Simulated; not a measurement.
A set of cells, compared by their work function (top / bottom face where they differ).

Cell A: a slab of TiN (rock salt, Fm-3m) cut along (100), 10 atoms, square cell of 3.00 Å (9.0 Å²), symmetry P4mm, 8.8 Å thick under 16 Å of vacuum, in-plane vectors held at the crystal's; planes from bottom to top: TiN × 4 | TiO; added, foreign or displaced atoms, above the top plane: O bound to 5 Ti at 2.15–2.35 Å; partly filled levels (a metallic host or states in the gap) with PBE; spin state with PBE: run without spin, k-point mesh 10×10×1.
```xyz
10
Lattice="3.0031 0.0000 0.0000 0.0000 3.0031 0.0000 0.0000 0.0000 24.4941" Properties=species:S:1:pos:R:3 pbc="T T T"
Ti     0.0000     0.0000     8.1135
N      1.5016     1.5016     7.9318
Ti     1.5016     1.5016    10.1092
N      0.0000     0.0000    10.1219
Ti     0.0000     0.0000    12.2438
N      1.5016     1.5016    12.2470
Ti     1.5016     1.5016    14.3421
N      0.0000     0.0000    14.3413
Ti     0.0000     0.0000    16.3267
O      1.5016     1.5016    16.6931
```

Cell B: a slab of TiN (rock salt, Fm-3m) cut along (100), 11 atoms, square cell of 3.00 Å (9.0 Å²), symmetry P4mm, 10.6 Å thick under 16 Å of vacuum, in-plane vectors held at the crystal's; planes from bottom to top: TiN × 4 | O | Ti | O; added, foreign or displaced atoms, above the top plane and within the planes: O bound to 5 Ti at 2.16–2.18 Å; O bound to 1 Ti at 1.60 Å; partly filled levels (a metallic host or states in the gap) with PBE; spin state with PBE: run without spin, k-point mesh 10×10×1.
```xyz
11
Lattice="3.0031 0.0000 0.0000 0.0000 3.0031 0.0000 0.0000 0.0000 26.2169" Properties=species:S:1:pos:R:3 pbc="T T T"
Ti     0.0000     0.0000     8.0432
N      1.5016     1.5016     7.8712
Ti     1.5016     1.5016    10.0802
N      0.0000     0.0000    10.0227
Ti     0.0000     0.0000    12.1514
N      1.5016     1.5016    12.1882
Ti     1.5016     1.5016    14.2501
N      0.0000     0.0000    14.2955
Ti     0.0000     0.0000    16.8905
O      1.5016     1.5016    16.4086
O      0.0000     0.0000    18.4856
```

Plane-wave PAW calculations with the program, its default PAW set, cutoff 420 eV, 500 eV for r2SCAN. The structures are at rest with PBE, within the held lattices; other levels are single points on them. Neutral cells; Fermi-Dirac smearing of at most 0.05 eV in the solids, energies taken to zero width. The lattices are those relaxed with PBE, so at other levels the solids can be strained, which adds to the spread. Cells are local rest points, mostly with their start's symmetry. Values are for these cell sizes. A dispersion term ran beside these levels; it doesn't touch the electrons. Vacuum level less Fermi level; the slabs are metallic.

**Question.** Give the work function (top / bottom face where they differ) (eV) at the level PBE, cell by cell.

**Answer.** 
```tsv
cell	PBE
A	2.32 / 2.90
B	8.18 / 2.90
```

With PBE the top face's value of B exceeds that of A by 5.86 eV.

**Question.** And at the other levels?

**Answer.** 
```tsv
cell	r2SCAN
A	2.18 / 2.82
B	8.37 / 2.81
```

With r2SCAN the top face's value of B exceeds that of A by 6.19 eV.
